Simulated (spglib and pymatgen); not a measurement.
Space group Cm (No. 8); a = 7.9119 Å, b = 7.8152 Å, c = 5.5513 Å, α = γ = 90.00°, β = 91.25°

```tsv
atom	site	symmetry	x	y	z
Tl	2a	m	0.0048	0.0000	0.0054
Ge	2a	m	0.0172	0.5000	0.4687
Br	4b	1	0.2436	0.2542	0.4836
Br	2a	m	0.4904	0.0000	0.9952
```

Question: Generate every atomic position in the conventional cell.

Answer: 10 atoms, in fractional coordinates:

| atom | x | y | z |
|---|---|---|---|
| Tl | 0.0048 | 0.0000 | 0.0054 |
| Tl | 0.5048 | 0.5000 | 0.0054 |
| Ge | 0.0172 | 0.5000 | 0.4687 |
| Ge | 0.5172 | 0.0000 | 0.4687 |
| Br | 0.2436 | 0.2542 | 0.4836 |
| Br | 0.2436 | 0.7458 | 0.4836 |
| Br | 0.7436 | 0.2458 | 0.4836 |
| Br | 0.7436 | 0.7542 | 0.4836 |
| Br | 0.4904 | 0.0000 | 0.9952 |
| Br | 0.9904 | 0.5000 | 0.9952 |

Coordinates from mp-998153 of the Materials Project (computed, not measured). Analysis: spglib and pymatgen, 0.01 Å.
